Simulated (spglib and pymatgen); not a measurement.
Zr(Fe2Si)2: one structure

Space group P4₂/mnm (No. 136); a = 7.023 Å, b = 7.023 Å, c = 3.786 Å, α = 90.00°, β = 90.00°, γ = 90.00°

```tsv
atom	site	symmetry	x	y	z
Zr	2b	m.mm	0.0000	0.0000	0.5000
Fe	8i	m..	0.0962	0.3517	0.0000
Si	4g	m.2m	0.2874	0.2874	0.5000
```

Question: List the strongest reflections for neutron radiation (λ = 1.5401 Å).

Answer: Simulated powder pattern, neutron, λ = 1.5401 Å (kinematic, ideal powder, no thermal factors, coherent scattering alone; the 30 strongest lines at most, above 1 %, up to 2θ = 90°):

```csv
2θ (°),I/Imax (%),hkl
17.84,25,(110)
29.64,14,(111)
36.13,5.4,(220)
37.15,63,(211)
40.58,48,(310)
43.54,100,(221)
46.57,5.4,(320)
47.40,82,(311)
48.00,47,(002)
51.61,7.1,(112)
52.03,9.3,(400)
53.76,28,(410)
59.44,11,(411)
64.62,45,(312)
67.99,17,(510)
69.11,5.8,(322)
71.57,40,(431)+(501)
72.38,16,(520)
73.02,10,(511)
73.48,11,(402)
74.91,35,(412)
76.67,19,(440)
79.49,7.9,(530)
82.23,19,(213)
84.28,14,(531)
86.38,37,(223)
87.48,26,(512)
87.81,9.8,(620)
88.42,12,(611)
89.14,35,(313)
```

Coordinates from mp-19792 of the Materials Project (computed, not measured). (spglib and pymatgen; tolerance 0.01 Å.)
